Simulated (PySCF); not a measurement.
Gas-phase reaction: Si(NH2)4 + NH3 + 4 SiH ⇌ 5 HSiNH2

Method: PySCF energies (xtb for GFN2) plus ideal-gas RRHO corrections (1 bar). † marks an energy on the PBE0/def2-TZVP geometry and frequencies; other levels use their own. MP2 freezes the core. 6-31G* has spherical d functions here. Open shells (unrestricted): SiH (multiplicity 2); the rest are closed-shell singlets. GFN2 has no spin-polarisation term. Spin-orbit splitting is ignored; it lowers the true energy and changes the entropy of SiH. B3LYP is the form with VWN-RPA correlation. Si(NH2)4, HSiNH2: computed as isolated molecules; such fragments, hydroxides, amides, oligomers or adducts are transient or little studied in the gas. MP2 isn't extrapolated to the basis-set limit.

| level | ΔH°(298 K), kJ |
|---|---|
| B3LYP/6-31G* | ___ |
| GFN2-xTB | ___ |
| HF/def2-TZVP† | -305 |
| MP2/def2-TZVPP† | -514 |
| PBE/def2-SVP | ___ |
| PBE/def2-TZVP† | -551 |
| PBE0/def2-TZVP | ___ |
| LDA/def2-TZVP† | -628 |

Question: Complete the blanks.

Answer: 
- B3LYP/6-31G*, ΔH°(298 K), kJ: -544
- GFN2-xTB, ΔH°(298 K), kJ: -601
- PBE/def2-SVP, ΔH°(298 K), kJ: -593
- PBE0/def2-TZVP, ΔH°(298 K), kJ: -507
